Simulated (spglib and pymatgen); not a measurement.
```cif
data_Ag4F24Mo4Rb8
_chemical_formula_sum 'Rb8 Ag4 Mo4 F24'
_space_group_name_H-M_alt 'Fm-3m'
_space_group_IT_number 225
_space_group_name_Hall '-F 4 2 3'
_cell_length_a 8.85407
_cell_length_b 8.85407
_cell_length_c 8.85407
_cell_angle_alpha 90.000
_cell_angle_beta 90.000
_cell_angle_gamma 90.000
loop_
_atom_site_label
_atom_site_type_symbol
_atom_site_symmetry_multiplicity
_atom_site_Wyckoff_symbol
_atom_site_fract_x
_atom_site_fract_y
_atom_site_fract_z
_atom_site_occupancy
Rb1 Rb 8 c 0.25000 0.25000 0.25000 1
Ag1 Ag 4 b 0.50000 0.50000 0.50000 1
Mo1 Mo 4 a 0.00000 0.00000 0.00000 1
F1 F 24 e 0.00000 0.00000 0.23185 1
```

Question: How many optical modes are there at Γ, of which symmetry, and which show in IR and Raman spectra?

Answer: Point group m-3m, 10 atoms in the primitive cell, 30 modes. Γ = A1g + Eg + T1g + 2T2g + 5T1u + T2u. Acoustic: T1u. IR active: 4T1u. Raman active: A1g + Eg + 2T2g. Silent: T1g + T2u. (Labels as in phonopy's character tables, standard setting.)

The structure is the DFT-relaxed one (GGA, GGA+U or r2SCAN) of Materials Project entry mp-1110784. (spglib and pymatgen; tolerance 0.01 Å.)
